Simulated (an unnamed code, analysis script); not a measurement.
## From E(q) to J by hand: MnPt

Spin spirals of MnPt were computed at several wavevectors. Derive the leading couplings by hand from a few of them, and predict one that is withheld.

Main program and level: unnamed code; LDA, PAW (library files).

**What experiment says.**

“Crystal and magnetic structure of antiferromagnetic Mn2PtPd” (2020, arxiv:2003.11569) quotes from earlier work for MnPt, L1_0 (CuAu-I type) (bulk crystal): ordering temperature (Neel temperature) 970 K [literature value quoted for comparison; sample details not given].

### Step 1. Starting point

Symmetry: P4/mmm, No. 123, tetragonal system. The conventional cell has a = 2.830 Å, b = 2.830 Å, c = 3.660 Å, α = 90.00°, β = 90.00°, γ = 90.00°. Nearest to Mn lie 8 Pt at 2.71 Å and 4 Mn at 2.83 Å. Pt has 8 Mn at 2.71 Å and 4 Pt at 2.83 Å nearest. Farther neighbours are not listed.

### Step 2. One of the runs

input.yaml

```yaml
crystal:
  lattice:
    - [2.83, 0.0, 0.0]
    - [0.0, 2.83, 0.0]
    - [0.0, 0.0, 3.66]
  atoms:
    - { symbol: Mn, position: [0.0, 0.0, 0.0], spin: 3.59, spin_axis: [1.0, 0.0, 0.0] }
    - { symbol: Pt, position: [0.5, 0.5, 0.5] }
kpoints:
  mp_grid: { grid: [16, 16, 12] }
hamiltonian:
  xc: lda
scf:
  occupations: { method: fermi_dirac, width: 0.05 }
  max_iter: 120
  convergence: { dr2_threshold: 1.0e-08 }
basis:
  ecutwfc: 420.0
magnetization:
  noncollinear: true
  spin_spiral: { q: [0.5, 0.5, 0.0] }
checkpoint:
  read: start
```

The run is started by

```bash
> dft run input.yaml --threads 1 --pin off --max-ram 2560MiB --backend cpu --events-out ev --progress --plain --runs-dir out
```

Numbers of over 12 decimals in the logs are rounded to 6 here.

The program printed:

```text
Warning: checkpoint.read: spin treatment differs: saved collinear, current noncollinear; the saved charge density seeds this run and the saved magnetisation is carried along the axis that this deck's starting moments share; the saved density holds an absolute magnetisation of 4.1e0 μB; saved orbitals and DFT+U occupations are not carried; the saved PAW projector densities are carried along that axis
[...]
E_nonlocal   = 455.628076
  E_hartree    = 1307.118224
  E_xc         = -372.485273
  E_vxc        = -446.986528  (∫ρ·V_xc dr)
  E_paw        = -10421.687572  (= ΣΔE_a)
  E_vpaw       = -595.892091  (= ΣTr[D̂ρ^β])
  E_aug_tail   = 0.000161  (compensation charges beyond the density's cutoff)
  E_ewald      = -4646.545741
  E_core_change = 0.847823  (= ΣΔE_core)
  E_smearing   = -0.002493  (= −TS)
  E_closure    = -0.000000  (closes the sum)
  Σ components = -16086.719601   (vs F -16086.719601, Δ=0.00e0)
[key lines of the parts left out:]
SCF converged after 9 iterations
Magnetization: |M| = 3.1223 μB,  M = (+3.1223, +0.0000, +0.0000) μB
Free energy (F): -16086.719601 eV
Fermi energy:    19.434359 eV
```

The job ended after 3.1 min (1 thread of Arm Neoverse V2, shared host; peak memory 1.2 GiB).

### Step 3. The energies

All runs are this input with another q; energies count from q = 0, for the one Mn atom of the cell, with the moments at 90° to the axis. The moment in the atom's sphere stays within 2 % of 3.58 μB.

| q (reciprocal lattice) | E(q) − E(0) (meV) |
| --- | --- |
| (0, 0.125, 0) | -38.79 |
| (0, 0.375, 0) | -199.17 |
| (0, 0.5, 0) | -232.38 |
| (0.125, 0.5, 0) | -238.31 |
| (0.375, 0.5, 0) | -325.33 |
| (0.5, 0.5, 0) | -358.71 |
| (0.375, 0.375, 0) | -299.36 |
| (0.25, 0.25, 0) | -202.80 |
| (0.125, 0.125, 0) | -70.78 |
| (0, 0, 0.333) | -45.68 |
| (0, 0, 0.5) | ? |

Wanted: the energy at q = (0, 0, 0.5).

### Step 4. The model

With E = −Σ J_ij e_i·e_j over ordered pairs of unit vectors, a spiral of cone angle θ has e_i·e_j = cos²θ + sin²θ cos(2π q·n) for atoms a lattice vector n apart. So E(q) − E(0) = sin²θ Σ_shells J_s c_s(q), with c_s(q) = Σ_n [1 − cos(2π q·n)] over the vectors of shell s; here sin²θ = 1.

The nearest 3 shells of Mn: 4 atoms at 2.83 Å, 2 atoms at 3.66 Å and 4 atoms at 4.00 Å.

| q | c_1 | c_2 | c_3 |
| --- | --- | --- | --- |
| (0, 0.125, 0) | 0.586 | 0 | 1.172 |
| (0, 0.375, 0) | 3.414 | 0 | 6.828 |
| (0, 0.5, 0) | 4 | 0 | 8 |
| (0.125, 0.5, 0) | 4.586 | 0 | 6.828 |
| (0.375, 0.5, 0) | 7.414 | 0 | 1.172 |
| (0.5, 0.5, 0) | 8 | 0 | 0 |
| (0.375, 0.375, 0) | 6.828 | 0 | 2 |
| (0.25, 0.25, 0) | 4 | 0 | 4 |
| (0.125, 0.125, 0) | 1.172 | 0 | 2 |
| (0, 0, 0.333) | 0 | 3 | 0 |
| (0, 0, 0.5) | 0 | 4 | 0 |

### Step 5. Solving for the couplings

3 wavevectors fix 3 couplings:

- 4 J_1 + 0 J_2 + 8 J_3 = -232.38 meV, at q = (0, 0.5, 0)
- 4 J_1 + 0 J_2 + 4 J_3 = -202.80 meV, at q = (0.25, 0.25, 0)
- 0 J_1 + 3 J_2 + 0 J_3 = -45.68 meV, at q = (0, 0, 0.333)

The solution is J_1 = -43.3 meV, J_2 = -15.2 meV and J_3 = -7.39 meV. The other points test it:

| q | from the model (meV) | computed (meV) |
| --- | --- | --- |
| (0, 0.125, 0) | -34.03 | -38.79 |
| (0, 0.375, 0) | -198.35 | -199.17 |
| (0.125, 0.5, 0) | -249.08 | -238.31 |
| (0.375, 0.5, 0) | -329.74 | -325.33 |
| (0.5, 0.5, 0) | -346.44 | -358.71 |
| (0.375, 0.375, 0) | -310.49 | -299.36 |
| (0.125, 0.125, 0) | -65.53 | -70.78 |

At the withheld point, 0 × (-43.3) + 4 × (-15.2) + 0 × (-7.39) = -60.9 meV.

### Step 6. An ordering temperature

In mean field, classical unit spins order at k_BT = (2/3) J(q*), where J(q) = J(0) − Σ J_s c_s(q) and q* makes it largest. Here J(0) = 4 × (-43.3) + 2 × (-15.2) + 4 × (-7.39) = -233 meV. On a grid of twelfths the sum Σ J_s c_s is lowest, -407 meV, at q* = (0.5, 0.5, 0.5) (or a point equivalent to it), so J(q*) = 174.1 meV. T = 2 × 174.1 / (3 × 0.08617) = 1347 K.

### Step 7. What came out

| Property | Result |
| --- | --- |
| predicted at the withheld point | -60.9 meV |
| computed there | -64.2 meV |
| J_1 | -43.3 meV |
| J_2 | -15.2 meV |
| J_3 | -7.39 meV |
| mean-field temperature by hand | 1347 K |

In words: The model predicts -60.9 meV at the withheld point, and the run gave -64.2 meV, a miss of 0.92 % of the energy range. The points that fix the couplings were chosen among well-conditioned sets, weighing the miss at the visible test points against simple coefficients; there 3 shells miss by up to 12 meV, 3.4 % of the range. No spiral was computed at q*, so the order and the temperature extrapolate the model. A least-squares fit of 3 shells to the points with a result, r.m.s. miss 6.3 meV, gives J_1 = -43.4, J_2 = -15.8 and J_3 = -6.93 meV and 1371 K. Mean field leaves out fluctuations and runs high. No spin–orbit coupling is included. Energies are free energies at a smearing of 0.05 eV, and with partly filled levels differences shift, at times strongly, as the smearing goes to zero.

Calculation against experiment:

| quantity | measured | mean field, by hand |
| --- | --- | --- |
| ordering temperature (K) | 970 | 1347 (+38.9 %) |

Measured values from arxiv:2003.11569 (2020).

Verdict: The ordering temperature is off by +38.9 %: a clear miss. Mean-field temperatures run high for given couplings and spin length. No cell relaxation is part of this session.

[Logs and program files are shortened in this print: banners, set-up blocks, solver, clock and traceback lines can be left out without a mark of their own.]

[Logs are printed without paths, hosts, clocks, repeated set-up lines and the standing remarks that a program may print on its own settings, such as how far it seeks lower states.]

[Hosts, paths, dates, database ids (printed as entryN), source tags and the programs' standing remarks are cut or masked in the printed files.]
